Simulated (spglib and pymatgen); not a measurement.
**MnTlCl₃: a form to analyse**

MnTlCl3: orthorhombic, a = 7.0443 Å, b = 10.0423 Å, c = 7.0612 Å, α = 90.00°, β = 90.00°, γ = 90.00°.

Problem. Give the spacings of the planes (-2 0 3) and (3 -2 0) and the angle between them.

Solution. d(-2 0 3) = 1.957 Å, d(3 -2 0) = 2.127 Å, angle between normals 120.2°; both lie in the zone [694].

Problem. Give the spacings of the planes (-1 1 0) and (-1 2 1) and the angle between them.

Solution. d(-1 1 0) = 5.767 Å, d(-1 2 1) = 3.538 Å, angle between normals 35.3°; both lie in the zone [1 1 -1].

Problem. Give the spacings of the planes (0 -1 1) and (3 1 -2) and the angle between them.

Solution. d(0 -1 1) = 5.776 Å, d(3 1 -2) = 1.919 Å, angle between normals 123.7°; both lie in the zone [133].

The structure is the DFT-relaxed one (GGA, GGA+U or r2SCAN) of Materials Project entry mp-30528. (spglib and pymatgen; tolerance 0.01 Å.)
